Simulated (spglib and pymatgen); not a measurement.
**Rb3Mo2Cl9 in P6₃/mmc**

Space group P6₃/mmc (No. 194); a = 7.168 Å, b = 7.168 Å, c = 17.514 Å, α = 90.00°, β = 90.00°, γ = 120.00°

```csv
atom,site,symmetry,x,y,z
Rb,2b,-6m2,0.0000,0.0000,0.2500
Rb,4f,3m.,0.3333,0.6667,0.0682
Mo,4f,3m.,0.6667,0.3333,0.1715
Cl,12k,.m.,0.3488,0.1744,0.0931
Cl,6h,mm2,0.5000,0.5000,0.2500
```

Question: How many optical modes are there at Γ, of which symmetry, and which show in IR and Raman spectra?

Answer: Point group 6/mmm, 28 atoms in the primitive cell, 84 modes. Γ = 5A1g + 2A2g + 6B1g + B2g + 6E1g + 8E2g + A1u + 6A2u + 2B1u + 5B2u + 8E1u + 6E2u. Acoustic: A2u + E1u. IR active: 5A2u + 7E1u. Raman active: 5A1g + 6E1g + 8E2g. Silent: 2A2g + 6B1g + B2g + A1u + 2B1u + 5B2u + 6E2u. (Labels as in phonopy's character tables, standard setting.)

Structure: Materials Project mp-29458, relaxed with DFT. By spglib and pymatgen, symprec 0.01 Å.
